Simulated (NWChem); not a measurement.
Isomers of C2H5NOSi, each optimised at B3LYP/6-31G* with NWChem, gas phase unless a solvent is named. Flexible species stand in one conformer each, which need not be the lowest. Pople sets run with spherical d functions.

A: O[SiH2]CC#N
B: O=C/N=C/[SiH3]
C: O=C/C=N/[SiH3]
D: C1=N[SiH2]CO1

Task: Rank them by SMD solvation free energy in toluene, B3LYP/6-31G* (kcal/mol), lowest first.

Result: A (-4.8), B (-3.5), C (-3.1), D (-2.6)
